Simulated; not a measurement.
**Lattice dynamics of (ZnTe)1(MgSe)2 [001] superlattice, started as zinc blende**

Wanted: phonon frequencies of (ZnTe)1(MgSe)2 [001] superlattice, started as zinc blende and what follows from them.

Calculated with an electronic-structure code; DFT LDA, scalar-relativistic, plane waves, PAW.

Report form: the programs' logs are mostly left out.

The structure was built from a prototype and need not be the compound's stable phase.

### 1. Starting point

The structure is orthorhombic, space group Imm2 (No. 44). Conventional cell: a = 4.214 Å, b = 4.214 Å, c = 17.880 Å, α = 90.00°, β = 90.00°, γ = 90.00°. Mg has 2 Te at 2.58 Å and 2 Se at 2.58 Å nearest. Nearest to Mg lie 4 Se at 2.58 Å. Nearest to Se lie 4 Mg at 2.58 Å. Se has 2 Mg at 2.58 Å and 2 Zn at 2.58 Å nearest. Nearest to Te lie 2 Mg at 2.58 Å and 2 Zn at 2.58 Å. Nearest to Zn lie 2 Te at 2.58 Å and 2 Se at 2.58 Å. Farther neighbours and most contacts between anions are not listed.

### 2. Coarse relaxation

The start is far from rest, so a relaxation with loose tolerances brings it close first.

File input.yaml:

```yaml
crystal:
  lattice:
    - [2.98, 2.98, 0.0]
    - [-2.98, 2.98, 0.0]
    - [2.98, 0.0, 8.94]
  atoms:
    - { symbol: Mg, position: [0.333333, 0.666667, 0.333333] }
    - { symbol: Mg, position: [0.666667, 0.333333, 0.666667] }
    - { symbol: Se, position: [0.75, 0.75, 0.5] }
    - { symbol: Se, position: [0.083333, 0.416667, 0.833333] }
    - { symbol: Te, position: [0.416667, 0.083333, 0.166667] }
    - { symbol: Zn, position: [0.0, 0.0, 0.0] }
kpoints:
  mp_grid: { grid: [6, 6, 6] }
hamiltonian:
  xc: lda
scf:
  occupations: { method: gaussian, width: 0.1 }
output:
  forces: true
  stress: true
  eigenvalues: true
relax:
  adjacent_minimum: "off"
  f_tol: 0.05
  max_steps: 80
  cell: { stress_tol: 0.5 }
```

Run with:

```sh
$ dft run input.yaml --threads 8 --pin off --max-ram 14336MiB --backend cpu --events-out ev --progress --plain --runs-dir out
```

The job ended after 20 s (8 threads of Arm Neoverse V2, shared host; peak memory 0.79 GiB; 2.5 min of CPU time).

The steps of the relaxation:

| step | energy less that of the first step (eV) | largest force component (eV/Å) | pressure (GPa) | volume (Å³) |
| --- | --- | --- | --- | --- |
| 1 | 0.0000 | 1.2885 | -0.43 | 158.78 |
| 2 | -0.2063 | 0.4347 | -0.39 | 157.36 |
| 3 | -0.2312 | 0.0610 | -0.21 | 156.63 |
| 4 | -0.2328 | 0.0163 | 0.00 | 155.98 |
| 5* | -0.2324 | 0.0162 | 0.00 | 155.98 |

Relaxation steps marked * repeat the geometry before them on a plane-wave basis chosen anew for their cell, so energy and pressure can jump there.

The run keeps the 4 symmetry operations that it works with, so distortions that break them were not tested.

| conventional cell, symmetrised | before | after | change |
| --- | --- | --- | --- |
| a (Å) | 4.214 | 4.167 | -1.1 % |
| b (Å) | 4.214 | 4.217 | +0.1 % |
| c (Å) | 17.880 | 17.752 | -0.7 % |
| volume (Å³/atom) | 26.46 | 26.00 | -1.8 % |

The atoms that moved most (Å, as changes of fractional coordinates times the final cell):

| atom | dx | dy | dz | length |
| --- | --- | --- | --- | --- |
| Zn6 | 0.000 | 0.000 | -0.149 | 0.149 |
| Te5 | 0.000 | 0.000 | -0.140 | 0.140 |
| Mg1 | 0.000 | 0.000 | 0.128 | 0.128 |
| Se3 | 0.000 | 0.000 | 0.079 | 0.079 |
| Mg2 | 0.000 | 0.000 | 0.069 | 0.069 |
| Se4 | 0.000 | 0.000 | 0.013 | 0.013 |

The relaxed structure:

```cif
data_structure
_symmetry_space_group_name_H-M 'P 1'
_symmetry_Int_Tables_number 1
_cell_length_a 4.2171
_cell_length_b 4.1673
_cell_length_c 9.3580
_cell_angle_alpha 102.865
_cell_angle_beta 76.978
_cell_angle_gamma 90.000
_cell_volume 155.98
loop_
_atom_site_label
_atom_site_type_symbol
_atom_site_fract_x
_atom_site_fract_y
_atom_site_fract_z
_atom_site_occupancy
Mg1 Mg 0.32615 0.67385 0.34770 1
Mg2 Mg 0.66275 0.33725 0.67449 1
Se3 Se 0.74554 0.75446 0.50893 1
Se4 Se 0.08260 0.41740 0.83480 1
Te5 Te 0.42457 0.07543 0.15086 1
Zn6 Zn 0.00839 0.99161 0.98322 1
```

Numbers from this step:

- pressure: 5.44e-4 GPa
- gap on the k-mesh: 1.480 eV
- volume per atom: 26.00 Å³
- direct gap on mesh: 1.480 eV

In this step the volume went from 26.46 to 26.00 Å³/atom.

### 3. Bringing the structure to rest

Harmonic phonons are second derivatives at a point where the forces vanish, and they are wanted at zero stress, so atoms and cell are relaxed first.

File input.yaml:

```yaml
crystal:
  lattice:
    - [2.9819130286, 2.9819130286, 0.0]
    - [-2.9466917517, 2.9466917517, 0.0]
    - [2.9643023901, 0.0176106384, 8.8760618549]
  atoms:
    - { symbol: Mg, position: [0.3261504139, 0.6738495861, 0.3476991722] }
    - { symbol: Mg, position: [0.662753593, 0.337246407, 0.6744928141] }
    - { symbol: Se, position: [0.7455361555, 0.7544638445, 0.5089276889] }
    - { symbol: Se, position: [0.082600674, 0.417399326, 0.8347986521] }
    - { symbol: Te, position: [0.4245713435, 0.0754286565, 0.1508573129] }
    - { symbol: Zn, position: [0.0083878201, -0.0083878201, -0.0167756403] }
kpoints:
  mp_grid: { grid: [6, 6, 6] }
hamiltonian:
  xc: lda
scf:
  occupations: { method: gaussian, width: 0.02 }
output:
  forces: true
  stress: true
  eigenvalues: true
relax:
  adjacent_minimum: "off"
  f_tol: 0.005
  max_steps: 80
  cell: { stress_tol: 0.05 }
```

The job ended after 15 s (8 threads; peak memory 0.78 GiB).

The steps of the relaxation:

| step | energy less that of the first step (eV) | largest force component (eV/Å) | pressure (GPa) | volume (Å³) |
| --- | --- | --- | --- | --- |
| 1 | 0.0000 | 0.0162 | 0.00 | 155.98 |
| 2 | -0.0001 | 0.0108 | -0.01 | 156.02 |
| 3 | -0.0001 | 0.0021 | 0.00 | 155.99 |
| 4* | -0.0001 | 0.0021 | 0.00 | 155.99 |

Relaxation steps marked * repeat the geometry before them on a plane-wave basis chosen anew for their cell, so energy and pressure can jump there.

Forces are held to the 4 operations that the run works with; a distortion that breaks them can't arise in this run.

| conventional cell, symmetrised | before | after | change |
| --- | --- | --- | --- |
| a (Å) | 4.167 | 4.161 | -0.1 % |
| b (Å) | 4.217 | 4.213 | -0.1 % |
| c (Å) | 17.752 | 17.798 | +0.3 % |
| volume (Å³/atom) | 26.00 | 26.00 | +0.0 % |

The relaxed structure:

```cif
data_structure
_symmetry_space_group_name_H-M 'P 1'
_symmetry_Int_Tables_number 1
_cell_length_a 4.2126
_cell_length_b 4.1611
_cell_length_c 9.3784
_cell_angle_alpha 102.818
_cell_angle_beta 77.021
_cell_angle_gamma 90.000
_cell_volume 155.99
loop_
_atom_site_label
_atom_site_type_symbol
_atom_site_fract_x
_atom_site_fract_y
_atom_site_fract_z
_atom_site_occupancy
Mg1 Mg 0.32619 0.67381 0.34762 1
Mg2 Mg 0.66276 0.33724 0.67449 1
Se3 Se 0.74550 0.75450 0.50900 1
Se4 Se 0.08248 0.41752 0.83504 1
Te5 Te 0.42461 0.07539 0.15077 1
Zn6 Zn 0.00846 0.99154 0.98307 1
```

Numbers from this step:

| Property | Result |
| --- | --- |
| pressure | 1.88e-5 GPa |
| gap on the k-mesh | 1.469 eV |
| direct gap on mesh | 1.469 eV |

In this step the volume went from 26.00 to 26.00 Å³/atom.

### 4. Relaxing to small forces for the phonons

Phonons need a cell at rest on their own settings, so the relaxation is repeated with tight tolerances on forces and stress on the k mesh and occupations of the first response run.

File input.yaml:

```yaml
crystal:
  lattice:
    - [2.9787235792, 2.9787235792, 0.0]
    - [-2.9423698852, 2.9423698852, 0.0]
    - [2.9605467322, 0.018176847, 8.8988074197]
  atoms:
    - { symbol: Mg, position: [0.3261877101, 0.6738122899, 0.3476245798] }
    - { symbol: Mg, position: [0.6627556787, 0.3372443213, 0.6744886426] }
    - { symbol: Se, position: [0.745498615, 0.754501385, 0.5090027699] }
    - { symbol: Se, position: [0.0824797713, 0.4175202287, 0.8350404574] }
    - { symbol: Te, position: [0.4246144238, 0.0753855762, 0.1507711524] }
    - { symbol: Zn, position: [0.0084638011, -0.0084638011, -0.0169276023] }
kpoints:
  mp_grid: { grid: [8, 8, 8] }
hamiltonian:
  xc: lda
scf:
  occupations: { method: fixed }
output:
  forces: true
  stress: true
  eigenvalues: true
  write_density: true
  write_potential: true
  elf: true
  volumetric_format: npy
relax:
  adjacent_minimum: "off"
  f_tol: 0.001
  max_steps: 60
  cell: { stress_tol: 0.01 }
```

Elapsed: 34 s, on 8 threads; peak memory 0.98 GiB.

Little changed from the start: no atom moved by 0.005 Å and no cell edge by 0.1 %.

Numbers from this step:

| Item | Value |
| --- | --- |
| pressure | 0.003915 GPa |
| gap on the k-mesh | 1.468 eV |
| volume per atom | 25.99 Å³ |
| direct gap on mesh | 1.468 eV |

ELF in the ac plane of the conventional cell at fractional y = 0.000, with atoms of Mg and Se and Te and Zn within 0.2 Å of it. It is the smooth field of the valence electrons, not physical close to the nuclei.

Ten even steps from '0' (0.01) to '9' (0.84), each cell a mean:
```
88753100024678
46898510368985
68997311259997
88851343422788
22100233210122
00000000000000
00000000000000
44210000000134
77763100025677
12466411256531
02466422357531
66653100024666
33222100012233
00011111111000
00000000000000
54310000000234
98864100025789
36898511368974
68997311248997
88741343422688
11100123210111
00001111111000
00000011000000
22100000000012
```
Columns run along a (4.2 Å), rows up along c (17.8 Å), edges of the conventional cell, whose origin can differ from the input's. Atoms in or near the plane, at fractional coordinates: Mg at (0.50, 0.17), Mg at (0.50, 0.84), Se at (0.00, 0.25), Se at (0.00, 0.92), Te at (0.00, 0.58), Zn at (0.50, 0.49).

Electrostatic potential energy in the ac plane of the conventional cell at fractional y = 0.000, with atoms of Mg and Se and Te and Zn within 0.2 Å of it. With pseudopotentials it is smooth inside the atoms' cores, unlike the true potential.

Values in eV, 24 rows by 14 columns, each cell a mean:
```
 -3  -1   4   8  10  11  11  11  11  10   9   7   2  -2
 -3  -8 -12  -2   7   9   9   9   9   8   4  -8 -11  -5
 -7 -10 -10   0   4   2  -2  -4   0   3   3  -5 -11  -8
  3   5   6   4  -4 -24 -35 -36 -33 -14   1   5   5   4
 10   9   8   5   0 -13 -24 -26 -20  -6   3   7   9  10
 10  10   9   9   8   6   5   5   6   7   8   9  10  10
 10  10  10  10  10  10  10  10  10  10  10  10  10  10
  9   9  10  10  10  11  11  11  11  11  10  10   9   9
 -2   0   4   7   9  10  11  11  10  10   9   6   2  -1
  6   3  -8  -5   5   9  10  10  10   8   2  -9  -3   5
  9   6  -7  -7   3   5   4   3   5   5   0 -10   0   8
 -4  -3   1   3  -4 -19 -28 -30 -25 -12   1   3  -1  -4
  9   9   8   5  -6 -23 -32 -33 -29 -16   1   7   9   9
 10  10  10   9   7   4   0  -1   1   6   8   9  10  10
 10  10  10  10  10  10  10  10  10  10  10  10  10  10
  9   9  10  10  10  11  11  11  11  11  10  10  10   9
 -5  -3   3   8  10  10  11  11  11  10   9   6   0  -4
 -1  -7 -13  -2   7   9   9   9   9   8   4  -9 -11  -3
 -8 -10  -8   0   4   1  -4  -6  -2   2   3  -4 -10  -9
  5   6   6   4  -5 -26 -36 -36 -35 -15   0   5   6   5
 10   9   8   6   1 -11 -21 -23 -17  -5   3   7   9  10
 10  10  10   9   8   7   6   6   7   8   9  10  10  10
 11  11  11  11  11  10  10  10  10  11  11  11  11  11
 10  10  11  11  11  11  11  11  11  11  11  11  10  10
```
Columns run along a (4.2 Å; values clipped at the 3rd and 97th percentile), rows up along c (17.8 Å), edges of the conventional cell, whose origin can differ from the input's. Atoms in or near the plane, at fractional coordinates: Mg at (0.50, 0.17), Mg at (0.50, 0.84), Se at (0.00, 0.25), Se at (0.00, 0.92), Te at (0.00, 0.58), Zn at (0.50, 0.49).

Valence density in the ac plane of the conventional cell at fractional y = 0.000, with atoms of Mg and Se and Te and Zn within 0.2 Å of it. It is the smooth field of the valence electrons, not physical close to the nuclei.

Values in e/Å³, 24 rows by 14 columns, each cell a mean:
```
 1  1  0  0  0  0  0  0  0  0  0  0  0  1
22  8  2  1  0  0  0  0  0  0  0  1  4 15
12  5  1  1  0  0  0  0  0  0  0  1  2  8
 0  0  0  0  0  3 13 18  7  1  0  0  0  0
 0  0  0  0  0  1  5  7  3  0  0  0  0  0
 0  0  0  0  0  0  0  0  0  0  0  0  0  0
 0  0  0  0  0  0  0  0  0  0  0  0  0  0
 0  0  0  0  0  0  0  0  0  0  0  0  0  0
 0  0  0  0  0  0  0  0  0  0  0  0  0  0
 8  5  2  0  0  0  0  0  0  0  0  1  3  7
11  6  2  1  0  0  0  0  0  0  0  1  4  9
 1  1  0  0  1  2  8 12  4  1  0  0  0  1
 0  0  0  0  1  2 12 19  6  1  0  0  0  0
 0  0  0  0  0  0  0  0  0  0  0  0  0  0
 0  0  0  0  0  0  0  0  0  0  0  0  0  0
 0  0  0  0  0  0  0  0  0  0  0  0  0  0
 1  1  0  0  0  0  0  0  0  0  0  0  0  1
24  9  2  1  0  0  0  0  0  0  0  1  4 17
 9  4  1  1  0  0  0  0  0  0  0  1  2  6
 0  0  0  0  0  3 14 19  8  1  0  0  0  0
 0  0  0  0  0  1  4  5  2  0  0  0  0  0
 0  0  0  0  0  0  0  0  0  0  0  0  0  0
 0  0  0  0  0  0  0  0  0  0  0  0  0  0
 0  0  0  0  0  0  0  0  0  0  0  0  0  0
```
Columns run along a (4.2 Å), rows up along c (17.8 Å), edges of the conventional cell, whose origin can differ from the input's. Atoms in or near the plane, at fractional coordinates: Mg at (0.50, 0.17), Mg at (0.50, 0.84), Se at (0.00, 0.25), Se at (0.00, 0.92), Te at (0.00, 0.58), Zn at (0.50, 0.49).

The largest force component left is 0.82 meV/Å and the pressure is 0.004 GPa, within the tolerances set. The cell now holds 25.99 Å³/atom.

### 5. Modes at Γ

The zone centre is the only wavevector solved here; it holds the modes that light can see, as far as symmetry allows. The response to a homogeneous field gives the Born charges and the dielectric tensor, and its change with displacement the Raman tensors.

File input.yaml:

```yaml
crystal:
  lattice:
    - [2.9771909536, 2.9771909536, 0.0]
    - [-2.94083807, 2.94083807, 0.0]
    - [2.9590145118, 0.0181764418, 8.9062223105]
  atoms:
    - { symbol: Mg, position: [0.3261855886, 0.6738144114, 0.3476288229] }
    - { symbol: Mg, position: [0.6627679783, 0.3372320217, 0.6744640433] }
    - { symbol: Se, position: [0.7455013129, 0.7544986871, 0.5089973742] }
    - { symbol: Se, position: [0.0824887154, 0.4175112846, 0.8350225693] }
    - { symbol: Te, position: [0.4246051158, 0.0753948842, 0.1507897684] }
    - { symbol: Zn, position: [0.0084512892, -0.0084512892, -0.0169025783] }
kpoints:
  mp_grid: { grid: [8, 8, 8] }
hamiltonian:
  xc: lda
scf:
  occupations: { method: fixed }
output:
  eigenvalues: true
phonons:
  method: dfpt
  dielectric: true
  rigid_motions: translations
  raman: true
```

It took 33 min on 8 threads; peak memory 7.7 GiB.

The run was cut off at the time limit after its SCF cycle had converged; no result of it is taken.

The program's message: “Warning: rende”

### 6. Modes at Γ

The zone centre is the only wavevector solved here; it holds the modes that light can see, as far as symmetry allows. No field response is asked.

input.yaml, as its differences from that of step 5:

```diff
@@ -22,4 +22 @@
   method: dfpt
-  dielectric: true
-  rigid_motions: translations
-  raman: true
```

It took 6.6 min on 8 threads; peak memory 5.6 GiB.

Numbers from this step:

| Item | Value |
| --- | --- |
| sum-rule residual before enforcement | 9.90e-5 eV/Å² |
| point group | mm2 |
| highest optical mode at the zone centre (no LO-TO term) | 319.1 cm⁻¹ |
| lowest optical zone-centre mode | 52.88 cm⁻¹ |

Without the LO-TO term. Patterns of degenerate modes are one choice out of their space. The modes at Γ (shares of kinetic energy by element, %):

| mode | frequency (cm⁻¹) | symmetry | Mg % | Se % | Te % | Zn % |
| --- | --- | --- | --- | --- | --- | --- |
| 1 | 0.0 | acoustic | 12 | 40 | 32 | 16 |
| 2 | 0.0 | acoustic | 12 | 40 | 32 | 16 |
| 3 | 0.0 | acoustic | 12 | 40 | 32 | 16 |
| 4 | 52.9 | B2 | 15 | 42 | 25 | 18 |
| 5 | 55.1 | B1 | 9 | 21 | 41 | 29 |
| 6 | 62.1 | B1 | 19 | 61 | 11 | 10 |
| 7 | 74.9 | B2 | 23 | 68 | 6 | 3 |
| 8 | 127.2 | A1 | 6 | 56 | 27 | 11 |
| 9 | 140.5 | A1 | 6 | 58 | 27 | 9 |
| 10 | 188.8 | B1 | 0 | 55 | 0 | 45 |
| 11 | 189.1 | B2 | 0 | 0 | 37 | 63 |
| 12 | 201.1 | A1 | 1 | 26 | 11 | 62 |
| 13 | 250.2 | B1 | 84 | 1 | 16 | 0 |
| 14 | 269.9 | B2 | 75 | 25 | 0 | 0 |
| 15 | 270.1 | B1 | 76 | 23 | 0 | 0 |
| 16 | 284.4 | B2 | 75 | 25 | 0 | 0 |
| 17 | 288.3 | A1 | 82 | 16 | 1 | 2 |
| 18 | 319.1 | A1 | 93 | 4 | 3 | 0 |

Displacements in mode 4 (52.9 cm⁻¹), the largest set to 1:
```
Mg1  1.00  1.00  0.00
Mg2  0.27  0.27  0.00
Se3  0.95  0.95  0.00
Se4  0.20  0.20  0.00
Te5 -0.59 -0.59  0.00
Zn6 -0.70 -0.70  0.00
```

Displacements in mode 18 (319.1 cm⁻¹), the largest set to 1:
```
Mg1  0.00  0.00  1.00
Mg2  0.00  0.00 -0.87
Se3  0.00  0.00 -0.02
Se4  0.00  0.00  0.16
Te5  0.00  0.00 -0.10
Zn6  0.00  0.00 -0.02
```

Before it was imposed, the acoustic sum rule was missed by 9.9e-5 eV/Å². Small misses are needed for a sound result but don't prove that mesh and cutoff are converged. The lowest optical mode is real, 52.9 cm⁻¹.

### 7. Isotope substitution, element Mg, natural mass 24.305 amu

An isotope changes the mass and not the force constants, so no new electronic calculation is needed; the shifts show which modes move this element.

The same force constants with the mass of Mg changed from 24.305 to 25.983 u (phonopy, no LO-TO term). Both lists are sorted by frequency; levels can cross, so a row need not hold one and the same mode. Modes under 3 cm⁻¹ are left out. Isotope shifts, by row:

| q | rank | natural mass (cm⁻¹) | changed mass (cm⁻¹) |
| --- | --- | --- | --- |
| 0 0 0 | 4 | 52.88 | 52.61 |
| 0 0 0 | 5 | 55.15 | 54.98 |
| 0 0 0 | 6 | 62.13 | 61.73 |
| 0 0 0 | 7 | 74.94 | 74.34 |
| 0 0 0 | 8 | 127.2 | 127 |
| 0 0 0 | 9 | 140.5 | 140.2 |
| 0 0 0 | 10 | 188.8 | 188.8 |
| 0 0 0 | 11 | 189.1 | 189.1 |
| 0 0 0 | 12 | 201.1 | 201 |
| 0 0 0 | 13 | 250.2 | 243.3 |
| 0 0 0 | 14 | 269.9 | 263.3 |
| 0 0 0 | 15 | 270.1 | 263.4 |
| 0 0 0 | 16 | 284.4 | 277.4 |
| 0 0 0 | 17 | 288.3 | 280.6 |
| 0 0 0 | 18 | 319.1 | 309.4 |

A mode of this element alone would shift by -3.28 %. The highest zone-centre frequency without the field goes from 319.1 to 309.4 cm⁻¹ (-3.0 %). The product of the frequency ratios over all optical modes at Γ is 0.829; the product rule, (m/m′)^(3k/2) (M′/M)^(3/2) with k = 2 such atoms and M the mass of the cell, gives 0.829.

### 8. Another isotope, element Se, natural mass 78.971 amu

The same for Se, from 78.97 to 81.92 u.

The same force constants with the mass of Se changed from 78.971 to 81.917 u (phonopy, no LO-TO term). Both lists are sorted by frequency; levels can cross, so a row need not hold one and the same mode. Modes under 3 cm⁻¹ are left out. Isotope shifts, by row:

| q | rank | natural mass (cm⁻¹) | changed mass (cm⁻¹) |
| --- | --- | --- | --- |
| 0 0 0 | 4 | 52.88 | 52.47 |
| 0 0 0 | 5 | 55.15 | 54.94 |
| 0 0 0 | 6 | 62.13 | 61.44 |
| 0 0 0 | 7 | 74.94 | 74.01 |
| 0 0 0 | 8 | 127.2 | 125.9 |
| 0 0 0 | 9 | 140.5 | 139 |
| 0 0 0 | 10 | 188.8 | 186.9 |
| 0 0 0 | 11 | 189.1 | 189.1 |
| 0 0 0 | 12 | 201.1 | 200.2 |
| 0 0 0 | 13 | 250.2 | 250.2 |
| 0 0 0 | 14 | 269.9 | 268.6 |
| 0 0 0 | 15 | 270.1 | 269 |
| 0 0 0 | 16 | 284.4 | 283.1 |
| 0 0 0 | 17 | 288.3 | 287.5 |
| 0 0 0 | 18 | 319.1 | 318.9 |

A mode of this element alone would shift by -1.81 %. The highest zone-centre frequency without the field goes from 319.1 to 318.9 cm⁻¹ (-0.1 %). The product of the frequency ratios over all optical modes at Γ is 0.916; the product rule, (m/m′)^(3k/2) (M′/M)^(3/2) with k = 2 such atoms and M the mass of the cell, gives 0.916.

### 9. Another isotope, element Te, natural mass 127.6 amu

The same for Te, from 127.60 to 129.91 u.

A mode of this element alone would shift by -0.89 %. The highest zone-centre frequency without the field goes from 319.1 to 319.0 cm⁻¹ (-0.0 %). The product of the frequency ratios over all optical modes at Γ is 0.982; the product rule, (m/m′)^(3k/2) (M′/M)^(3/2) with k = 1 such atoms and M the mass of the cell, gives 0.982.

### 10. Isotope substitution, element Zn, natural mass 65.38 amu

The same for Zn, from 65.38 to 67.92 u.

A mode of this element alone would shift by -1.89 %. The highest zone-centre frequency without the field goes from 319.1 to 319.1 cm⁻¹ (+0.0 %). The product of the frequency ratios over all optical modes at Γ is 0.953; the product rule, (m/m′)^(3k/2) (M′/M)^(3/2) with k = 1 such atoms and M the mass of the cell, gives 0.953.

### 11. Results

- space group after relaxation (within 0.01 Å): Imm2
- volume per atom: 26.0 Å³
- gap on the k-mesh: 1.47 eV
- highest optical mode at the zone centre (no LO-TO term): 319 cm⁻¹
- lowest optical zone-centre mode: 52.9 cm⁻¹
- imaginary modes at Γ (the only wavevector solved): none

The structure is stable against zone-centre distortions, since no mode there is imaginary; other wavevectors were not solved, so zone-boundary instabilities are untested. Without the field, the optical modes at Γ span 53 to 319 cm⁻¹. No dispersion was computed. The highest mode in this list at Γ, 319.1 cm⁻¹, is mostly motion of Mg (93 % of the kinetic energy). Spin-orbit coupling is left out, which can matter for the heavy elements here. The starting cell was built on a prototype and not taken from a measurement, so the phase need not exist. These are harmonic frequencies at zero temperature: anharmonic shifts, linewidths and thermal expansion are left out.

[Logs are printed without paths, hosts, clocks, repeated set-up lines and the standing remarks that a program may print on its own settings, such as how far it seeks lower states.]

[Hosts, paths, dates, database ids (printed as entryN), source tags and the programs' standing remarks are cut or masked in the printed files.]
